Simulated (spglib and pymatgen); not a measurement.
Space group Cmcm (No. 63); a = 4.5071 Å, b = 10.9801 Å, c = 7.9652 Å, α = β = γ = 90.00°

| atom | site | symmetry | x | y | z |
|---|---|---|---|---|---|
| Sr | 4c | m2m | 0.0000 | 0.0616 | 0.7500 |
| In | 8f | m.. | 0.0000 | 0.6527 | 0.0542 |
| Pt | 4c | m2m | 0.0000 | 0.2197 | 0.2500 |

All In atoms are moved by 0.15 Å along [001], the rest is kept.

Problem. Which space group has the crystal after this change?

Solution. Orthorhombic, point group mm2 (order 4, from 8), Pearson symbol oS16. Sites in one of the equivalent settings:

Space group Cmc2₁ (No. 36); a = 4.507 Å, b = 10.980 Å, c = 7.965 Å, α = β = γ = 90.00°

```tsv
atom	site	symmetry	x	y	z
Sr	4a	m..	0.0000	0.0616	0.7500
In	4a	m..	0.0000	0.6527	0.4647
In	4a	m..	0.0000	0.6527	0.0730
Pt	4a	m..	0.0000	0.2197	0.2500
```

Coordinates from mp-20533 of the Materials Project (computed, not measured). Analysis: spglib and pymatgen, 0.01 Å.
